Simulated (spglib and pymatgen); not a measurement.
## CeSi₂Mo₂C: one structure

Space group P4/mmm (No. 123); a = b = 4.218 Å, c = 5.363 Å, α = β = γ = 90.00°

```csv
atom,site,symmetry,x,y,z
Ce,1b,4/mmm,0.0000,0.0000,0.5000
Si,2h,4mm,0.5000,0.5000,0.2788
Mo,2f,mmm.,0.0000,0.5000,0.0000
C,1a,4/mmm,0.0000,0.0000,0.0000
```

Problem. Compute the powder pattern for Co Kα radiation (λ = 1.79026 Å).

Solution. Simulated powder pattern, Co Kα, λ = 1.79026 Å (kinematic, ideal powder, no thermal factors, no anomalous dispersion; the 30 strongest lines at most, above 1 %, up to 2θ = 90°):

```
2θ (°)  I/Imax (%)    hkl
------  ----------  -----
19.22          6.0  (001)
24.51           12  (100)
31.33           23  (101)
39.00           21  (002)
40.17          100  (111)
46.60           24  (102)
50.24           38  (200)
53.35          4.1  (112)
54.27          1.2  (201)
56.66          2.7  (210)
60.41          7.7  (211)
65.37           18  (202)
65.89          5.3  (103)
70.93           14  (212)
71.43           15  (113)
73.78           12  (220)
82.06          1.0  (203)
82.33          1.7  (301)
83.77          4.2  (004)
86.77          8.7  (222)
87.24          5.4  (213)
87.51           23  (311)
88.94          1.1  (104)
```

Structure: Materials Project mp-1018666, relaxed with DFT. Worked out with spglib and pymatgen to 0.01 Å.
